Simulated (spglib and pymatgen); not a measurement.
## Eu(MgSb)2 in P-3m1

```cif
data_EuMg2Sb2
_chemical_formula_sum 'Eu1 Mg2 Sb2'
_space_group_name_H-M_alt 'P-3m1'
_space_group_IT_number 164
_space_group_name_Hall '-P 3 2"'
_cell_length_a 4.70728
_cell_length_b 4.70728
_cell_length_c 7.71640
_cell_angle_alpha 90.000
_cell_angle_beta 90.000
_cell_angle_gamma 120.000
loop_
_atom_site_label
_atom_site_type_symbol
_atom_site_symmetry_multiplicity
_atom_site_Wyckoff_symbol
_atom_site_fract_x
_atom_site_fract_y
_atom_site_fract_z
_atom_site_occupancy
Eu1 Eu 1 a 0.00000 0.00000 0.00000 1
Mg1 Mg 2 d 0.66667 0.33333 0.36914 1
Sb1 Sb 2 d 0.33333 0.66667 0.25300 1
```

### Question
Decompose the zone-centre vibrations into irreducible representations and say which are IR or Raman active.

### Answer
Point group -3m, 5 atoms in the primitive cell, 15 modes. Γ = 2A1g + 2Eg + 3A2u + 3Eu. Acoustic: A2u + Eu. IR active: 2A2u + 2Eu. Raman active: 2A1g + 2Eg. Silent: none. (Labels as in phonopy's character tables, standard setting.)

Coordinates from mp-582736 of the Materials Project (computed, not measured). (spglib and pymatgen; tolerance 0.01 Å.)
